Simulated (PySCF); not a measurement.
Precursor series Nb F-OH. Isolated molecules, 0 K electronic values unless said otherwise. One relaxed conformer stands for each flexible species; it need not be the lowest.

Quantity: redistribution energy (mixed species minus the weighted end members), in kcal/mol.

Level 1: PBE-D3(BJ)/def2-TZVP // r2SCAN-D4/def2-SVP (PySCF)
Level 2: BP86/6-31G* (LANL2DZ on Nb) // r2SCAN-D4/def2-SVP (PySCF)
Level 3: PBE/6-31G* (LANL2DZ on Nb) // r2SCAN-D4/def2-SVP (PySCF)
Level 4: frozen-core MP2/6-31G* (LANL2DZ on Nb) // r2SCAN-D4/def2-SVP (PySCF)

```tsv
species	level 1	level 2	level 3	level 4
4 of 5 F replaced by OH: [Nb(F)(OH)4]	-4.43	-3.41	(withheld)	-4.71
1 of 5 F replaced by OH: [Nb(F)4(OH)]	-0.71	0.04	(withheld)	-1.10
2 of 5 F replaced by OH: [Nb(F)3(OH)2]	-3.86	-2.88	-2.76	-3.49
```

Q: Complete the blanks.

A: 
- 4 of 5 F replaced by OH: [Nb(F)(OH)4], level 3: -3.30
- 1 of 5 F replaced by OH: [Nb(F)4(OH)], level 3: 0.24
